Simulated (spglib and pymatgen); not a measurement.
## NbTlTeO6 in Ima2

Space group Ima2 (No. 46); a = 7.3275 Å, b = 10.3769 Å, c = 7.5404 Å, α = β = γ = 90.00°

```csv
atom,site,symmetry,x,y,z
Nb,4b,m..,0.2500,0.2399,0.2300
Tl,4b,m..,0.2500,0.6442,0.4331
Te,4a,..2,0.0000,0.0000,0.5030
O,4b,m..,0.2500,0.5728,0.0056
O,4b,m..,0.2500,0.3170,0.4982
O,8c,1,0.0537,0.1227,0.3190
O,8c,1,0.0545,0.3772,0.1880
```

**Question.** What layers does a cut along (010) meet, and what is the surface unit cell?

**Answer.** Surface mesh 7.328 Å × 7.540 Å, angle 90.0°, area 55.25 Å². The stacking repeats (up to a lateral shift) every 5.188 Å. Layers (atoms within 0.1 Å grouped), per mesh:

```json
[
 {"layer": "1", "height (Å)": "0.00", "atoms": "O", "gap to next (Å)": "0.52"},
 {"layer": "2", "height (Å)": "0.52", "atoms": "O4", "gap to next (Å)": "0.22"},
 {"layer": "3", "height (Å)": "0.74", "atoms": "Tl", "gap to next (Å)": "0.40"},
 {"layer": "4", "height (Å)": "1.14", "atoms": "O", "gap to next (Å)": "0.59"},
 {"layer": "5", "height (Å)": "1.73", "atoms": "Nb", "gap to next (Å)": "0.21"},
 {"layer": "6", "height (Å)": "1.94", "atoms": "Nb", "gap to next (Å)": "0.59"},
 {"layer": "7", "height (Å)": "2.53", "atoms": "O", "gap to next (Å)": "0.40"},
 {"layer": "8", "height (Å)": "2.94", "atoms": "Tl", "gap to next (Å)": "0.22"},
 {"layer": "9", "height (Å)": "3.16", "atoms": "O4", "gap to next (Å)": "0.52"},
 {"layer": "10", "height (Å)": "3.68", "atoms": "O", "gap to next (Å)": "0.76"},
 {"layer": "11", "height (Å)": "4.43", "atoms": "Te2", "gap to next (Å)": "0.76"}
]
```

Structure: Materials Project mp-1220473, relaxed with DFT. Analysis: spglib and pymatgen, 0.01 Å.
